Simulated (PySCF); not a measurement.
The bridging unit E of a benzo-fused heterole is swapped. All species are isolated molecules in the gas phase. Strings in code marks are SMILES.

Calculation: ωB97X-D3(BJ)/def2-TZVP // PBE0-D3(BJ)/def2-SVP in PySCF. Excitations are Tamm–Dancoff values on a coarser integration grid. The basis has no diffuse functions, so Rydberg states are missing or too high.

```
species                                     S1–T1 gap (TDA) (eV)  brightest of the four lowest singlets (TDA) (eV)  hole reorganisation energy (four-point) (eV)  T1 excitation (TDA) (eV)
------------------------------------------  --------------------  ------------------------------------------------  --------------------------------------------  ------------------------
E = [NH] (`c12cc[nH]c2cccc1`)                               1.57                                              6.88                                         0.383                      3.64
E = N(C) (`c1c2ccn(C)c2ccc1`)                               1.53                                              6.74                                         0.383                      3.60
E = [GeH2] (`[CH]1=Cc2cccc[c]2[GeH2]1`)                     1.66                                              6.68                                         0.416                      3.24
E = S(=O)(=O) (`O=S1(C=Cc2ccccc12)=O`)                      1.58                                              6.43                                         0.391                      3.14
E = [Si](C)(C) (`C[Si]1(C)C=Cc2ccccc21`)                    1.63                                              4.80                                             –                      3.17
E = [Si](F)(F) (`c12[Si](F)(F)C=Cc1cccc2`)                  1.51                                              6.66                                         0.460                      3.03
```
